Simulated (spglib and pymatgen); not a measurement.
Space group P6₃/mmc (No. 194); a = 8.579 Å, b = 8.579 Å, c = 8.413 Å, α = 90.00°, β = 90.00°, γ = 120.00°

| atom | site | symmetry | x | y | z |
|---|---|---|---|---|---|
| Hf | 12k | .m. | 0.3913 | 0.1956 | 0.0511 |
| Hf | 6h | mm2 | 0.0879 | 0.5439 | 0.2500 |
| V | 2a | -3m. | 0.0000 | 0.0000 | 0.0000 |
| V | 6h | mm2 | 0.1070 | 0.2140 | 0.2500 |
| S | 2d | -6m2 | 0.6667 | 0.3333 | 0.2500 |

Primitive lattice vectors (Å):
```
 8.5794   0.0000   0.0000
-4.2897   7.4300   0.0000
 0.0000   0.0000   8.4125
```

Give the reciprocal lattice vectors (with 2π) and the volume of the Brillouin zone.

rows in 1/Å:
```
0.7324  0.4228  0.0000
0.0000  0.8457  0.0000
0.0000  0.0000  0.7469
```

Zone volume 0.4626 Å⁻³.

Reduce the Γ-centred 6×6×5 Monkhorst–Pack mesh by symmetry and time reversal: how many points are left?

21 of 180.

Give a standard band path and its points in this reciprocal basis.

This is not unique; one that fits is the path of Hinuma et al. (seekpath, lattice type hP2): Γ–M, M–K, K–Γ, Γ–A, A–L, L–H, H–A, L–M, H–K.

```tsv
point	k1	k2	k3
Γ	0.0000	0.0000	0.0000
M	0.5000	0.0000	0.0000
K	0.3333	0.3333	0.0000
A	0.0000	0.0000	0.5000
L	0.5000	0.0000	0.5000
H	0.3333	0.3333	0.5000
```

Coordinates from mp-17105 of the Materials Project (computed, not measured). Analysis: spglib and pymatgen, 0.01 Å.
